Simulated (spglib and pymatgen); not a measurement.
```cif
data_Ge4Se4
_chemical_formula_sum 'Ge4 Se4'
_space_group_name_H-M_alt 'Fm-3m'
_space_group_IT_number 225
_space_group_name_Hall '-F 4 2 3'
_cell_length_a 5.61691
_cell_length_b 5.61691
_cell_length_c 5.61691
_cell_angle_alpha 90.000
_cell_angle_beta 90.000
_cell_angle_gamma 90.000
loop_
_atom_site_label
_atom_site_type_symbol
_atom_site_symmetry_multiplicity
_atom_site_Wyckoff_symbol
_atom_site_fract_x
_atom_site_fract_y
_atom_site_fract_z
_atom_site_occupancy
Ge1 Ge 4 a 0.00000 0.00000 0.00000 1
Se1 Se 4 b 0.50000 0.50000 0.50000 1
```

Task: How many optical modes are there at Γ, of which symmetry, and which show in IR and Raman spectra?

Result: Point group m-3m, 2 atoms in the primitive cell, 6 modes. Γ = 2T1u. Acoustic: T1u. IR active: T1u. Raman active: none. Silent: none. (Labels as in phonopy's character tables, standard setting.)

Coordinates from mp-10759 of the Materials Project (computed, not measured). Analysis: spglib and pymatgen, 0.01 Å.
